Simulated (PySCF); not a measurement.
Gas-phase reaction: 3 AlH₃ + N₂ = 3 AlH + 2 NH₃

Computed with PySCF and rigid-rotor harmonic-oscillator thermochemistry at 1 bar. † marks an energy on the PBE0/def2-TZVP geometry and frequencies; other levels use their own. CCSD(T) freezes the core. All species are closed-shell singlets. AlH₃: computed as isolated molecules; such fragments, hydroxides, amides, oligomers or adducts are transient or little studied in the gas. CCSD(T) isn't extrapolated to the basis-set limit.

PBE0/def2-TZVP gives ΔH°(298 K) = 257 kJ.

**Question.** What do CCSD(T)/def2-SVP†, LDA/def2-TZVP†, ωB97M-V/def2-TZVP† give?

**Answer.** CCSD(T)/def2-SVP†: 319 kJ; LDA/def2-TZVP†: 224 kJ; ωB97M-V/def2-TZVP†: 272 kJ. For scale, ΔH°(298 K) is 257 kJ at this level, 272 kJ at ωB97M-V/def2-TZVP†, and runs from 224 to 614 kJ over the 20 levels computed († marks an energy on the PBE0/def2-TZVP geometry).
